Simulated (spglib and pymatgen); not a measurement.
An unreduced description of a crystal follows.

```
SmIn5Rh
1.0
    4.59756     1.28467    -4.52955
    2.58849    -2.57626    -2.88357
   -5.33498     0.53187    -5.26423
In Rh Sm
5 1 1
Direct
  0.20152   0.30700   0.86678
  0.70152   0.30700   0.25928
  0.20152   0.30700   0.25928
  0.70152   0.30700   0.86678
  0.70152   0.80700   0.56303
  0.20152   0.80700   0.06303
  0.20152   0.80700   0.56303
```

**Question.** What is the symmetry of this crystal? Give space group, standard cell and sites.

**Answer.** Tetragonal, point group 4/mmm, Pearson symbol tP7; the primitive cell holds 7 atoms. Sites, in one of the equivalent choices of origin:

Space group P4/mmm (No. 123); a = 4.653 Å, b = 4.653 Å, c = 7.514 Å, α = 90.00°, β = 90.00°, γ = 90.00°

| atom | site | symmetry | x | y | z |
|---|---|---|---|---|---|
| Sm | 1a | 4/mmm | 0.0000 | 0.0000 | 0.0000 |
| In | 4i | 2mm. | 0.0000 | 0.5000 | 0.3037 |
| In | 1c | 4/mmm | 0.5000 | 0.5000 | 0.0000 |
| Rh | 1b | 4/mmm | 0.0000 | 0.0000 | 0.5000 |

Coordinates from mp-1206468 of the Materials Project (computed, not measured). (spglib and pymatgen; tolerance 0.01 Å.)
